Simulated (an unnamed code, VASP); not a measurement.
# SnTeSe (2H SnSeTe monolayer): VASP beside the unnamed code

One calculation is typed for both programs; each brings its own data sets. How far apart do they land? Of the first pair: The structure shown is the start of the unnamed-code relaxation below; VASP solves that cell, so the two are compared at the walk's first step.

Calculated with the unnamed code; plane waves, with VASP 6.6.1 beside it; PBE.

## (1) Starting point

The cell holds 3 atoms: 1 Sn, 1 Se and 1 Te. Its edges and angles: a = 3.742 Å, b = 3.742 Å, c = 16.470 Å, α = 90.0°, β = 90.0°, γ = 120.0°. As first built, before any earlier steps moved the atoms or strained the cell (in the runner's words): own sheet built from covalent radii; start for a relaxation. Vacuum lies along c.

## (2) the unnamed code: relaxation, PBE

The unnamed code runs on its PAW soft_1 files.

The two programs are compared at the cell with which this relaxation starts, whose forces are those of its first step.

The input, input.yaml:

```yaml
crystal:
  lattice:
    - [3.7418981936, 0.0, 0.0]
    - [-1.8709490968, 3.2405788941, 0.0]
    - [0.0, 0.0, 16.47]
  atoms:
    - { symbol: Sn, position: [0.0, 0.0, 0.5156426532] }
    - { symbol: Se, position: [0.3333333333, 0.6666666667, 0.6169211248] }
    - { symbol: Te, position: [0.3333333333, 0.6666666667, 0.367436222] }
kpoints:
  mp_grid: { grid: [7, 7, 1] }
scf:
  occupations: { method: fermi_dirac, width: 0.05 }
  max_iter: 100
  lower_state_search: "off"
hamiltonian:
  xc: pbe
  pseudopotentials: { kind: paw, paw: { folder: soft_1 } }
relax:
  adjacent_minimum: "off"
  f_tol: 0.01
  max_steps: 60
  cell: { fix: [c, alpha, beta] }
```

Command:

```
$ dft run input.yaml --threads 4 --pin off --max-ram 10240MiB --backend cpu --events-out ev --progress --plain --runs-dir out
```

Numbers of over 12 decimals in the logs are rounded to 6 here.

Log:

```text
Engine: dft, aarch64-unknown-linux-gnu
Pseudopotentials: kind: paw
Pseudopotential: Sn, paw, valence charge 14, recommended cutoff 420 eV (normal), soft_1/Sn.paw
Pseudopotential: Se, paw, valence charge 16, recommended cutoff 420 eV (normal), soft_1/Se.paw
Pseudopotential: Te, paw, valence charge 16, recommended cutoff 420 eV (normal), soft_1/Te.paw
Functional definition: PBE
  parameter kappa = 0.804
  parameter beta = 0.066725
  exchange = pbe_x(kappa = kappa, mu = beta*pi^2/3)
  correlation = pbe_c(beta = beta)
Crystal: 3 atoms, lattice volume = 199.714 Å³
Basis set: ecut = 420 eV, 3931 PW (Γ), exchange–correlation on 54×54×240 points (8 copies of the dense FFT grid, shifted against one another)
Bands: 28, of which v1, the nominal top of the filled ones, is band 23 counted from 1 (22 counted from 0)
Symmetry: 6 space group operations
Space group: P3m1 (ITA 156), of the structure as read, at distance tolerance 5.8e-5 Å
k-points: 8 of 49 (time reversal used)
Non-local potential: Sn, projectors of the file, l = 0: 2, l = 1: 2, l = 2: 2, l = 3: 1
Non-local potential: Se, projectors of the file, l = 0: 2, l = 1: 2, l = 2: 3, l = 3: 1
Non-local potential: Te, projectors of the file, l = 0: 2, l = 1: 2, l = 2: 2, l = 3: 1
PAW form: soft (Blöchl's): semilocal exchange-correlation on the pseudo side does not see the compensation charge
PAW one-centre angular grid: Sn, 590 points (default); XC on 64 Gauss nodes
PAW one-centre angular grid: Se, 590 points (default); XC on 64 Gauss nodes
PAW one-centre angular grid: Te, 590 points (default); XC on 64 Gauss nodes
Initial density: superposition of atomic densities (neutral atoms: chi_scale 0, normalization atom)
Initial wavefunctions: pseudopotential atomic-orbital guess
Functional: x = pbe(κ = 0.804, μ = 0.219515), c = pbe(β = 0.066725)
iter 1 solved again at ethr=2.34e-3 eV; its pass at ethr=3.10e-3 eV (dr2=1.08e0 eV) is discarded
SCF iter   1: F=—  HF=-18473.556098 eV  |F-HF|=—  |Δ(HF+E_count)|=         —  Δρ=1.41e-2  dr2=1.09e0  ethr=2.34e-3  ⟨swp⟩=1.0  Hψ=1451  notcnv=0
preconditioner: auto → LDOS  [insulator: Δε(μ)=0.301 eV  Ē_g=8.718 eV  σ=0.050 eV  W_gap=0.63  n_scr=40 (ndim 8)  ℏωp=10.5 eV  f_vac=0.535  D(μ)=4.42/eV (n_scr^D=28)  ε∞_Penn≈2.5  β→1.0]
SCF iter   2: F=—  HF=-18473.392004 eV  |F-HF|=—  |Δ(HF+E_count)|=   1.64e-1  Δρ=5.64e-3  dr2=2.04e-1  ethr=2.34e-3  ⟨swp⟩=3.0  Hψ=330  notcnv=0
SCF iter   3: F=—  HF=-18473.387242 eV  |F-HF|=—  |Δ(HF+E_count)|=   4.76e-3  Δρ=3.90e-3  dr2=6.22e-2  ethr=4.44e-4  ⟨swp⟩=3.0  Hψ=454  notcnv=0
SCF iter   4: F=—  HF=-18473.369565 eV  |F-HF|=—  |Δ(HF+E_count)|=   1.77e-2  Δρ=6.96e-4  dr2=2.74e-3  ethr=1.35e-4  ⟨swp⟩=3.0  Hψ=473  notcnv=0
SCF iter   5: F=—  HF=-18473.368962 eV  |F-HF|=—  |Δ(HF+E_count)|=   6.03e-4  Δρ=2.48e-4  dr2=4.99e-4  ethr=5.96e-6  ⟨swp⟩=2.0  Hψ=430  notcnv=0
SCF iter   6: F=—  HF=-18473.368879 eV  |F-HF|=—  |Δ(HF+E_count)|=   8.34e-5  Δρ=8.85e-5  dr2=1.74e-5  ethr=1.08e-6  ⟨swp⟩=2.0  Hψ=402  notcnv=0
SCF iter   7: F=—  HF=-18473.368917 eV  |F-HF|=—  |Δ(HF+E_count)|=   3.82e-5  Δρ=2.75e-5  dr2=2.16e-6  ethr=3.79e-8  ⟨swp⟩=2.0  Hψ=336  notcnv=0
SCF iter   8: F=—  HF=-18473.368918 eV  |F-HF|=—  |Δ(HF+E_count)|=   4.07e-7  Δρ=8.13e-6  dr2=1.22e-7  ethr=4.70e-9  ⟨swp⟩=2.0  Hψ=331  notcnv=0
SCF iter   9: F=-18473.368918 eV  HF=-18473.368918 eV  |F-HF|=4.19e-9  |Δ(HF+E_count)|=   8.56e-8  Δρ=2.01e-6  dr2=1.40e-8  ethr=2.17e-10  ⟨swp⟩=5.0  Hψ=823  notcnv=0
SCF 1 converged in 9 iterations: F = -18473.368918 eV  dr2 = 1.40e-8
  greatest PAW one-centre occupation: 1.000 electrons in one spin orbital (limit 2), on the Se atom at site 1 (counted from 0), in its partial waves of l = 2
relax step   1: F+E_penalty+E_count = -18473.36891768 eV  Δ(F+E_penalty+E_count) = +0.000e0 eV  max|allowed force component| = 1.724e-1 eV/Å  Δτ_max = 0.0000 Å  P = +0.023 GPa  Ω = 199.714 Å³  fix = [c, alpha, beta]  reactions: c -0.312 GPa  (9 SCF iters, dr2 threshold 1.00e-7 eV, accepted)
[...]
relax step   4: F+E_penalty+E_count = -18473.38775025 eV  Δ(F+E_penalty+E_count) = -4.637e-3 eV  max|allowed force component| = 4.354e-2 eV/Å  Δτ_max = 0.0709 Å  P = -0.022 GPa  Ω = 206.051 Å³  energy of the carried Pulay correction = -2.594e-4 eV  fix = [c, alpha, beta]  reactions: c +0.008 GPa  (11 SCF iters, accepted)
[...]
relax step   5: F+E_penalty+E_count = -18473.38794278 eV  Δ(F+E_penalty+E_count) = -1.925e-4 eV  max|allowed force component| = 1.135e-2 eV/Å  Δτ_max = 0.0050 Å  P = -0.012 GPa  Ω = 205.830 Å³  energy of the carried Pulay correction = -2.505e-4 eV  fix = [c, alpha, beta]  reactions: c -0.027 GPa  (5 SCF iters, dr2 threshold 1.19e-7 eV, accepted)
[...]
relax step   6: F+E_penalty+E_count = -18473.38797687 eV  Δ(F+E_penalty+E_count) = -3.408e-5 eV  max|allowed force component| = 2.280e-3 eV/Å  Δτ_max = 0.0051 Å  P = +0.013 GPa  Ω = 205.902 Å³  energy of the carried Pulay correction = -2.534e-4 eV  fix = [c, alpha, beta]  reactions: c +0.002 GPa  (5 SCF iters, dr2 threshold 8.06e-9 eV, accepted)
[...]
relax step   7: F+E_penalty+E_count = -18473.38823133 eV  Δ(F+E_penalty+E_count) = -2.545e-4 eV  max|allowed force component| = 2.255e-3 eV/Å  Δτ_max = 0.0000 Å  P = +0.012 GPa  Ω = 205.902 Å³  fix = [c, alpha, beta]  reactions: c +0.001 GPa  stress off target by 1.80e-2 GPa on what of the cell is left free  SCF on the basis re-selected at this cell (its energy is not comparable with the rows above)  (7 SCF iters)
basis re-selected at this cell: Δ(F+E_penalty+E_count) = -2.545e-4 eV, ΔP = -0.001 GPa vs the last step (what re-selecting the basis moved, of the pressure what is left beyond the Pulay correction that the steps carried, after the strain that the cell walked since its last selection, with what the two solves' SCF thresholds leave and, on support functions, any second-order correction that the steps lacked; it is no m [...]
SCF converged after 7 iterations
Free energy (F): -18473.388231 eV
Harris-Foulkes:  -18473.388231 eV  (|F-HF|=4.44e-10)
Internal energy: -18473.370327 eV  (E = F + TS)
E sigma→0 (E₀):  -18473.379279 eV
Entropy (-TS):   -0.017904 eV (-5.968 meV/atom)
Fermi energy:    0.552791 eV
--- Per-component energies (eV) ---
  E_band       = -1109.035272
  E_kinetic    = 448.196292
  E_local      = -22599.270976  (includes V_loc(G=0)·N_el)
  E_nonlocal   = -144.252742
  E_hartree    = 11181.280019
  E_xc         = -331.899712
  E_vxc        = -270.380026  (∫ρ·V_xc dr)
  E_paw        = -11169.759525  (= ΣΔE_a)
  E_vpaw       = -905.887874  (= ΣTr[D̂ρ^β])
  E_aug_tail   = 0.000011  (compensation charges beyond the density's cutoff)
  E_ewald      = 4142.336305
  E_smearing   = -0.017904  (= −TS)
  E_closure    = 0.000000  (closes the sum)
  Σ components = -18473.388231   (vs F -18473.388231, Δ=0.00e0)
--- Forces (eV/Å), atoms counted from 1 ---
  atom   1  Sn     0.00000000    -0.00000000    -0.00225460
  atom   2  Se     0.00000000     0.00000000     0.00172529
  atom   3  Te     0.00000000     0.00000000     0.00052980
  max |Σ_I F_I| component: 4.90e-7 eV/Å
--- Stress (GPa, compression-positive) ---
        0.018000       0.000000       0.000000
        0.000000       0.018000       0.000000
       -0.000000       0.000000       0.001090
  P = ⅓ Tr σ = 0.0124 GPa (0.124 kbar)
--- Relaxed structure (6 steps of the walk, 5 accepted, 1 SCFs on fresh bases) ---
  F+E_penalty+E_count = -18473.38823133 eV   max|allowed force component| = 2.255e-3 eV/Å   (the final SCF, on the basis selected at the relaxed cell)
  cell:  # Å, volume = 205.9015 Å³
    - [3.799423, 0, 0]
    - [-1.899712, 3.290397, 0]
    - [0, 0, 16.47]
  atoms:
    - { symbol: Sn, position: [-2.0149918207872865e-18, -3.700743415524894e-17, 0.511519] }
    - { symbol: Se, position: [0.333333, 0.666667, 0.612973] }
    - { symbol: Te, position: [0.333333, 0.666667, 0.375508] }
```

Wall time 7.3 s (4 threads of Arm Neoverse V2, shared host); peak memory 0.48 GiB.

## (3) VASP: single point, PBE, start cell, pair 1

The same cell, functional, mesh and smearing now go to VASP, with its own data sets.

Lines of VASP's logs that name or quote its potential files are left out.

The input, INCAR:

```
SYSTEM = SnTeSe
PREC = Accurate
ENCUT = 400
EDIFF = 1E-06
NELM = 120
ISMEAR = -1
SIGMA = 0.05
LREAL = .FALSE.
ALGO = Normal
GGA = PE
NBANDS = 19
LORBIT = 11
LWAVE = .FALSE.
LCHARG = .FALSE.
ISIF = 2
LASPH = .TRUE.
GGA_COMPAT = .FALSE.
```

The input, POSCAR:

```
SnTeSe
1.0
    3.7418980000      0.0000000000      0.0000000000
   -1.8709490000      3.2405790000      0.0000000000
    0.0000000000      0.0000000000     16.4700000000
Sn Se Te
1 1 1
Direct
    0.0000000000      0.0000000000      0.5156426230
    0.3333333333      0.6666666667      0.6169211293
    0.3333333333      0.6666666667      0.3674362477
```

The input, KPOINTS:

```
Automatic mesh
0
Gamma
7 7 1
0 0 0
```

PAW data sets: Sn_d, Se and Te (PBE family, release 64).

Command:

```
$ mpirun -np 1 vasp_std
```

Log:

```text
[banner, memory and clock lines left out]
running    1 mpi-ranks, on    1 nodes
 distrk:  each k-point on    1 cores,    1 groups
 distr:  one band on    1 cores,    1 groups

 POSCAR found type information on POSCAR SnSeTe
 POSCAR found :  3 types and       3 ions
 LDA part: xc-table for (Slater+PW92), standard interpolation
 POSCAR, INCAR and KPOINTS ok, starting setup
 FFT: planning ... GRIDC
 FFT: planning ... GRID_SOFT
 FFT: planning ... GRID
 WAVECAR not read
 entering main loop
       N       E                     dE             d eps       ncg     rms          rms(c)
DAV:   1     0.168159142602E+03    0.16816E+03   -0.10164E+04   320   0.988E+02
DAV:   2     0.662246712825E+01   -0.16154E+03   -0.15744E+03   372   0.236E+02
DAV:   3    -0.100046718341E+02   -0.16627E+02   -0.16522E+02   356   0.915E+01
DAV:   4    -0.105979956928E+02   -0.59332E+00   -0.59240E+00   434   0.191E+01
DAV:   5    -0.106109502894E+02   -0.12955E-01   -0.12954E-01   438   0.256E+00    0.519E+00
DAV:   6    -0.104556642364E+02    0.15529E+00   -0.10996E+00   385   0.538E+00    0.326E+00
DAV:   7    -0.104464853773E+02    0.91789E-02   -0.66856E-01   365   0.306E+00    0.163E+00
DAV:   8    -0.104247362533E+02    0.21749E-01   -0.19864E-01   363   0.165E+00    0.237E-01
DAV:   9    -0.104249500907E+02   -0.21384E-03   -0.13776E-02   322   0.717E-01    0.266E-01
DAV:  10    -0.104248451381E+02    0.10495E-03   -0.76275E-04   455   0.167E-01    0.224E-01
DAV:  11    -0.104248019281E+02    0.43210E-04   -0.27360E-04   349   0.847E-02    0.833E-02
DAV:  12    -0.104247797384E+02    0.22190E-04   -0.28375E-04   365   0.104E-01    0.163E-02
DAV:  13    -0.104247939952E+02   -0.14257E-04   -0.28687E-05   352   0.263E-02    0.102E-02
DAV:  14    -0.104248203683E+02   -0.26373E-04   -0.60693E-06   298   0.104E-02    0.549E-03
DAV:  15    -0.104248592461E+02   -0.38878E-04   -0.20299E-05   325   0.161E-02    0.693E-03
DAV:  16    -0.104248963929E+02   -0.37147E-04   -0.47005E-06   333   0.107E-02    0.100E-02
DAV:  17    -0.104249161751E+02   -0.19782E-04   -0.14208E-06   299   0.490E-03    0.487E-03
DAV:  18    -0.104249261315E+02   -0.99564E-05   -0.22625E-07   313   0.230E-03    0.120E-03
DAV:  19    -0.104249383019E+02   -0.12170E-04   -0.33728E-07   272   0.300E-03    0.140E-03
DAV:  20    -0.104249401284E+02   -0.18265E-05   -0.41999E-08   308   0.116E-03    0.565E-04
DAV:  21    -0.104249410666E+02   -0.93813E-06   -0.31629E-08   280   0.721E-04
   1 F= -.10424941E+02 E0= -.10409918E+02  d E =-.300459E-01
```

Hardware: 1 MPI rank of Intel Xeon Platinum 8488C (Sapphire Rapids), shared host.

(Continued in part 2 of 2.)

[Lines on the potential files, build, host, timing and source positions are cut from VASP's logs without a mark.]

[Logs are printed without paths, hosts, clocks, repeated set-up lines and the standing remarks that a program may print on its own settings, such as how far it seeks lower states.]

[Hosts, paths, dates, database ids (printed as entryN), source tags and the programs' standing remarks are cut or masked in the printed files.]

[VASP runs that did not converge can be left out without a line of their own.]
